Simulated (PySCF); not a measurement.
Gas-phase reaction: 2 B3O3H3 + B2H6 → 2 B(OH)3 + 6 BH

Energies from PySCF, thermal terms from the rigid-rotor harmonic-oscillator model, ideal gas at 1 bar. † marks an energy on the PBE0/def2-TZVP geometry and frequencies. All species are closed-shell singlets. B3LYP is the form with VWN-RPA correlation.

ωB97M-V/def2-TZVP† gives ΔH°(298 K) = 3017 kJ.

Task: What do B3LYP/def2-TZVP†, PBE0/def2-QZVP†, PBE0/def2-SVP† give?

Result: B3LYP/def2-TZVP†: 3017 kJ; PBE0/def2-QZVP†: 3115 kJ; PBE0/def2-SVP†: 3230 kJ. For scale, ΔH°(298 K) is 3017 kJ at this level, 3058 kJ at ωB97X-V/def2-TZVP†, and runs from 2762 to 3505 kJ over the 20 levels computed.
